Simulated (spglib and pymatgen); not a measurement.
# NdTe₂ in P4/nmm

Space group P4/nmm, origin choice 1 (No. 129); a = b = 4.514 Å, c = 9.171 Å, α = β = γ = 90.00°

```json
[
 {"atom": "Nd", "site": "2c", "symmetry": "4mm", "x": "0.5000", "y": "0.0000", "z": "0.2721"},
 {"atom": "Te", "site": "2c", "symmetry": "4mm", "x": "0.0000", "y": "0.5000", "z": "0.3703"},
 {"atom": "Te", "site": "2a", "symmetry": "-4m2", "x": "0.0000", "y": "0.0000", "z": "0.0000"}
]
```

### Question
List all atoms of the conventional cell.

### Answer
6 atoms, in fractional coordinates:

| atom | x | y | z |
|---|---|---|---|
| Nd | 0.0000 | 0.5000 | 0.7279 |
| Nd | 0.5000 | 0.0000 | 0.2721 |
| Te | 0.0000 | 0.5000 | 0.3703 |
| Te | 0.5000 | 0.0000 | 0.6297 |
| Te | 0.0000 | 0.0000 | 0.0000 |
| Te | 0.5000 | 0.5000 | 0.0000 |

Structure: Materials Project mp-2550, relaxed with DFT. Analysis: spglib and pymatgen, 0.01 Å.
